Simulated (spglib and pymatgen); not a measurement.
An unreduced description of a crystal follows.

```cif
data_H8Cl6Mn2O4Rb2
_chemical_formula_sum 'Cl6 H8 Mn2 O4 Rb2'
_space_group_name_H-M_alt 'P 1'
_space_group_IT_number 1
_cell_length_a 7.31592
_cell_length_b 9.41925
_cell_length_c 11.57909
_cell_angle_alpha 65.225
_cell_angle_beta 32.068
_cell_angle_gamma 73.378
loop_
_space_group_symop_operation_xyz
  'x, y, z'
loop_
_atom_site_label
_atom_site_type_symbol
_atom_site_fract_x
_atom_site_fract_y
_atom_site_fract_z
_atom_site_occupancy
Cl1 Cl 0.65991 0.64335 0.70386 1
Cl2 Cl 0.61731 0.68385 0.19366 1
Cl3 Cl 0.71531 0.97645 0.36676 1
Cl4 Cl 0.73091 0.28905 0.02726 1
Cl5 Cl 0.63291 0.99645 0.85416 1
Cl6 Cl 0.68831 0.32955 0.51706 1
H1 H 0.36971 0.08345 0.23656 1
H2 H 0.05521 0.29785 0.17796 1
H3 H 0.29301 0.67505 0.04296 1
H4 H 0.97851 0.88945 0.98436 1
H5 H 0.33891 0.42135 0.92186 1
H6 H 0.00931 0.55155 0.29906 1
H7 H 0.98731 0.00785 0.50106 1
H8 H 0.36091 0.96505 0.71986 1
Mn1 Mn 0.17151 0.81825 0.27836 1
Mn2 Mn 0.17671 0.15465 0.94256 1
O1 O 0.15921 0.65445 0.19356 1
O2 O 0.18991 0.99035 0.35206 1
O3 O 0.18901 0.31845 0.02736 1
O4 O 0.15831 0.98255 0.86886 1
Rb1 Rb 0.14911 0.66755 0.69256 1
Rb2 Rb 0.19911 0.30535 0.52836 1
```

Problem. Reduce this cell to its standard setting and name the space group.

Solution. Triclinic, point group -1, Pearson symbol aP22; the primitive cell holds 22 atoms. Sites, in one of the equivalent choices of origin:

Space group P-1 (No. 2); a = 6.635 Å, b = 7.316 Å, c = 8.987 Å, α = 91.26°, β = 107.60°, γ = 112.10°

```
atom  site  symmetry       x       y       z
----  ----  --------  ------  ------  ------
Rb      2i         1  0.2632  0.9429  0.1811
Mn      2i         1  0.0003  0.6653  0.6682
H       2i         1  0.4120  0.2962  0.5214
H       2i         1  0.2231  0.1783  0.5970
H       2i         1  0.6211  0.4486  0.1886
H       2i         1  0.7537  0.4762  0.0651
Cl      2i         1  0.2463  0.7025  0.4900
Cl      2i         1  0.2194  0.0264  0.8026
Cl      2i         1  0.2503  0.4208  0.1569
O       2i         1  0.2455  0.2426  0.5039
O       2i         1  0.7511  0.4318  0.1680
```

Coordinates from mp-23928 of the Materials Project (computed, not measured). By spglib and pymatgen, symprec 0.01 Å.
